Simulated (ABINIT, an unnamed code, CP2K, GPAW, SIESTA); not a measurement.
## One structure in several programs: YIn₃ (P1, 4 atoms in the cell)

Self-consistent single point.

```
CELL_PARAMETERS angstrom
      4.62564     0.00000     0.00000
      0.00000     4.62564     0.00000
      0.00000     0.00000     4.62564
ATOMIC_POSITIONS crystal
  Y  0.99425 0.99579 0.00344
  In 0.99968 0.49795 0.49194
  In 0.50436 0.00722 0.51319
  In 0.50171 0.49904 0.99144
```

Shared settings, as the unnamed code writes them: kpoints.mp_grid.grid = 4 4 4; scf.occupations.method = fermi_dirac; scf.occupations.width = 0.1 eV. Potentials and cutoffs stand in the table.

```
code                                                                                                                       model  pressure (GPa)  largest force (eV/Å)       cutoff
------  ------------------------------------------------------------------------------------------------------------------------  --------------  --------------------  -----------
CP2K                                        LDA (Pade form), GPW, DZVP-MOLOPT-SR-GTH basis, GTH-PADE potentials (GTH_POTENTIALS)           -4.02                 0.267  grid 500 Ry
unnamed                                                                                      LDA (PW92), PAW files made with PBE           -3.96                 0.272      default
ABINIT                                           LDA (PW92), norm-conserving pseudopotentials (PseudoDojo nc-sr-04 LDA standard)           -4.01                 0.270       980 eV
SIESTA  LDA PW92, numerical atomic orbitals DZP, PseudoDojo LDA standard norm-conserving potentials (rewritten from UPF to PSML)           -4.04                 0.294  grid 350 Ry
GPAW                                                               LDA (Perdew-Wang 92), GPAW PAW datasets LDA (gpaw-data 1.0.1)           -4.31                 0.266       600 eV
```

Size of the force on each atom (eV/Å): Sizes of forces hide their directions.

```csv
code,Y1,In2,In3,In4
CP2K,0.210,0.105,0.267,0.162
unnamed code,0.214,0.113,0.272,0.159
ABINIT,0.214,0.113,0.270,0.159
SIESTA,0.214,0.121,0.294,0.172
GPAW,0.213,0.111,0.266,0.156
```

The spread over the programs that give each value: pressure within 0.35 GPa; largest force within 0.028 eV/Å.

CP2K and SIESTA use small atom-centred bases, whose incompleteness enters pressures, forces and empty levels differently from a plane-wave cutoff. The unnamed code's pressure is given at a fixed set of plane waves, as the other plane-wave codes print theirs.

The shared mesh is coarse (it stands for a supercell whose shortest vector is 19 Å), so the values are not converged in it.

The starting cell comes from a database of computed structures (which also holds hypothetical and non-ambient phases and stackings), without a prior relaxation at this level. Its atoms were displaced at random from the sites of space group no. 221.

Left out of this page: Elk (not drawn, or without a comparable value).

Keys are those of the unnamed code.
